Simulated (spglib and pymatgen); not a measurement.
Space group Cmcm (No. 63); a = 3.390 Å, b = 14.094 Å, c = 7.789 Å, α = β = γ = 90.00°

| atom | site | symmetry | x | y | z |
|---|---|---|---|---|---|
| Ta | 4c | m2m | 0.0000 | 0.7373 | 0.2500 |
| Ag | 4a | 2/m.. | 0.0000 | 0.0000 | 0.0000 |
| S | 8f | m.. | 0.0000 | 0.3268 | 0.0708 |
| S | 4c | m2m | 0.0000 | 0.1033 | 0.2500 |

Which reflections appear in the electron diffraction pattern down [100]?

one of each Friedel pair, out to 0.50 1/Å (kinematic intensities, thin crystal, no double diffraction; above 0.5 % of the strongest):

| hkl | g (1/Å) | d (Å) | I (%) |
|---|---|---|---|
| 020 | 0.142 | 7.047 | 27 |
| 021 | 0.191 | 5.226 | 3.8 |
| 0 2 -1 | 0.191 | 5.226 | 3.8 |
| 002 | 0.257 | 3.895 | 0.9 |
| 040 | 0.284 | 3.524 | 37 |
| 022 | 0.293 | 3.409 | 59 |
| 0 2 -2 | 0.293 | 3.409 | 59 |
| 041 | 0.311 | 3.210 | 2.3 |
| 0 4 -1 | 0.311 | 3.210 | 2.3 |
| 023 | 0.410 | 2.436 | 35 |
| 0 2 -3 | 0.410 | 2.436 | 35 |
| 060 | 0.426 | 2.349 | 3.6 |
| 043 | 0.478 | 2.090 | 13 |
| 0 4 -3 | 0.478 | 2.090 | 13 |
| 062 | 0.497 | 2.011 | 100 |
| 0 6 -2 | 0.497 | 2.011 | 100 |

The structure is the DFT-relaxed one (GGA, GGA+U or r2SCAN) of Materials Project entry mp-5821. (spglib and pymatgen; tolerance 0.01 Å.)
